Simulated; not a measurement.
Troubleshooting the program: a failed run on BaGe (Cmcm, 4 atoms in the cell). The aim is a self-consistent single point with DFT, LDA (PW92), plane waves, default PAW files made with PBE.

Cell that was meant: a = 6.5861 Å, b = 6.5861 Å, c = 4.3290 Å, α = 90.00°, β = 90.00°, γ = 134.55°.

Part of the input:

Input for the program:
```yaml
  pseudopotentials: { kind: paw }
scf:
  occupations: { method: methfessel_paxton, width: 0.136 }
  max_iter: 2
output:
  forces: true
  eigenvalues: true
```

Output, abridged:

```
SCF iter   1: F=—  HF=-19993.200003 eV  |F-HF|=—  |Δ(HF+E_count)|=         —  Δρ=3.71e-3  dr2=9.66e-3  ethr=1.77e-3  ⟨swp⟩=5.2  Hψ=33690  notcnv=0
all-band conjugate gradients solve this SCF's bands
preconditioner: auto → Kerker (q_TF=auto, 2.300 Å⁻¹)
SCF iter   2: F=—  HF=-19993.198250 eV  |F-HF|=—  |Δ(HF+E_count)|=   1.75e-3  S|Δr|=    0.00e0  Δρ=2.02e-3  dr2=3.92e-3  ethr=2.01e-5  ⟨swp⟩=3.5  Hψ=17978  notcnv=0
Error: did not converge after 2 iterations: dr2 = 3.92e-3 (threshold 1.00e-7), under the density mixer `msr1`, which `scf.mixing.algorithm: auto` chose by the deck's other keys (type `scf.mixing.algorithm: msr1` to keep it); raise `scf.max_iter`, which need not help a stalled SCF, or adjust the mixing (`scf.mixing`) or, under a smearing, its width (`scf.occupations.width`, in either direction: another width is another result); this SCF holds its density and magnetisation to the symmetry operations that it keeps, and cannot end on a state that breaks one of them: if the state sought breaks one, re-run with `crystal.symmetry.detect: false`, without `crystal.symmetry.time_reversal: [...]
```

Q: Find the mistake and give the fix.

A: The fault is an iteration limit that is too low. The loop is cut before its threshold is met, so whatever is printed at the end is not self-consistent. To fix it, raise the limit, or leave it to the default. The run ended unconverged after 2 iterations.

The sound input it was made from differs as follows (other fixes are possible):
```diff
-  max_iter: 2
```

With that input, the run converged in 8 iterations: free energy E − TS (on the zero of these files) -19993.1977 eV; Fermi level (on the code's own zero) 8.43 eV; pressure -3.07 GPa; largest force (vector length) 0.132 eV/Å (DFT, LDA (PW92), plane waves, default PAW files made with PBE).

On the sound input: the starting cell comes from a database of computed structures (which also holds hypothetical and non-ambient phases and stackings), without a prior relaxation at this level. With a pressure of about -3 GPa the cell is away from its equilibrium volume at this level. The program's pressure includes its estimate of the finite-basis (Pulay) stress.
